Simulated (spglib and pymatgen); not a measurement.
Simulated powder pattern, Cu Kα, λ = 1.54184 Å (kinematic, ideal powder, no thermal factors, no anomalous dispersion; the 14 strongest lines at most, above 1 %, up to 2θ = 90°):

| 2θ (°) | I/Imax (%) |
|---|---|
| 13.44 | 12 |
| 15.53 | 32 |
| 22.03 | 100 |
| 31.36 | 59 |
| 35.18 | 17 |
| 38.66 | 48 |
| 44.94 | 42 |
| 50.60 | 23 |
| 55.82 | 14 |
| 60.74 | 27 |
| 69.96 | 13 |
| 74.36 | 18 |
| 82.91 | 13 |
| 87.11 | 15 |

### Question
Which structure gives this pattern?
(A) InBi2S4Cl, C2/m (No. 12), a = 12.6028 Å, b = 3.9428 Å, c = 8.6122 Å, α = γ = 90.00°, β = 115.52°
(B) Rb2InBiCl6, Fm-3m (No. 225), a = b = c = 11.4099 Å, α = β = γ = 90.00°
(C) Rb2NaBiCl6, Fm-3m (No. 225), a = b = c = 10.9520 Å, α = β = γ = 90.00°
(D) Rb2ScInCl6, Fm-3m (No. 225), a = b = c = 10.9367 Å, α = β = γ = 90.00°

### Answer
B, Rb2InBiCl6, Fm-3m (No. 225), a = b = c = 11.4099 Å, α = β = γ = 90.00°

Other candidates: Rb2ScInCl6, DFT-relaxed, Materials Project mp-1114049; InBi2S4Cl, DFT-relaxed, Materials Project mp-559521; Rb2NaBiCl6, DFT-relaxed, Materials Project mp-989520.

Structure: Materials Project mp-1114071, relaxed with DFT. Analysis: spglib and pymatgen, 0.01 Å.
